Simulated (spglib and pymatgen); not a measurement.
**LuPt₃ structure problem**

LuPt3 is modelled in the cubic space group Pm-3m (No. 221), the Cu3Au type structure, Pearson symbol cP4. Lattice parameters: a = 4.046 Å, b = 4.046 Å, c = 4.046 Å, α = 90.00°, β = 90.00°, γ = 90.00°. Lu on 1a is surrounded by 12 Pt at 2.861 Å and 6 Lu at 4.046 Å. Pt on 3c has 8 Pt at 2.861 Å and 4 Lu at 2.861 Å (cuboctahedral). (Neighbours: up to the widest gap in distance over summed covalent radii, below 1.35, at either atom.)

Question: Which lines does a powder of this crystal give with Cu Kα radiation (λ = 1.54184 Å)?

Answer: Simulated powder pattern, Cu Kα, λ = 1.54184 Å (kinematic, ideal powder, no thermal factors, no anomalous dispersion; the 30 strongest lines at most, above 1 %, up to 2θ = 90°):

| 2θ (°) | d (Å) | I/Imax (%) | hkl |
|---|---|---|---|
| 38.54 | 2.336 | 100 | (111) |
| 44.80 | 2.023 | 49 | (200) |
| 65.22 | 1.430 | 33 | (220) |
| 78.39 | 1.220 | 40 | (311) |
| 82.61 | 1.168 | 12 | (222) |

Coordinates from mp-790 of the Materials Project (computed, not measured). (spglib and pymatgen; tolerance 0.01 Å.)
